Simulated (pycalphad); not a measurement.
Source of the numbers: pycalphad with the COST 507 light-alloy database (1999); pressure 1 atm. The database dates from 1999; later assessments differ in places, in temperatures and in the compounds included. Phase fractions are per mole of atoms.

Task: Give the equilibrium state of Li-1.423Al (wt.%) at 370 K.

Result: bcc, fraction 0.988, with 0.05 Al wt.%; AL4LI9, fraction 0.012, with 63.3 Al wt.%.

Task: Give the equilibrium state of Li-1.423Al (wt.%) at 450 K.

Result: 
```
T = 450.00 K, P = 101325 Pa, N = 1 mol of atoms
G = -14124 J/mol, H = 5463 J/mol, S = 43.53 J/(mol K)  (SER reference)
chemical potentials (J/mol): Li -13976, Al -54074
phase             fraction      x(Li)      x(Al)
BCC_A2              0.5090     0.9994   0.000558
LIQUID              0.4910     0.9930     0.0070
```

Database names, with the compositions (at.%) that they take in these runs: AL4LI9: Li 69 Al 31. BCC_A2 is bcc.
